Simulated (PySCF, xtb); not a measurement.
In(OH)2(NH2) (H4InNO2), SMILES [NH2][In]([OH])[OH]. One conformer was computed; it need not be the lowest.

Harmonic wavenumbers (cm⁻¹) from xtb with GFN2-xTB at its own minimum, in rising order: 97, 108, 121, 146, 267, 322, 401, 451, 472, 660, 689, 708, 736, 1452, 3340, 3381, 3616, 3658.

### Question
What does B3LYP-D3(BJ)/def2-SVP (PySCF) give at its own minimum? (The exact figures need the calculation; the answer reports its results.)

### Answer
110, 128, 138, 186, 239, 285, 478, 580, 604, 622, 784, 821, 842, 1530, 3502, 3599, 3819, 3823. Paired by order, the mean absolute difference is 93 cm⁻¹ and the zero-point energies are 29.5 and 31.6 kcal/mol.
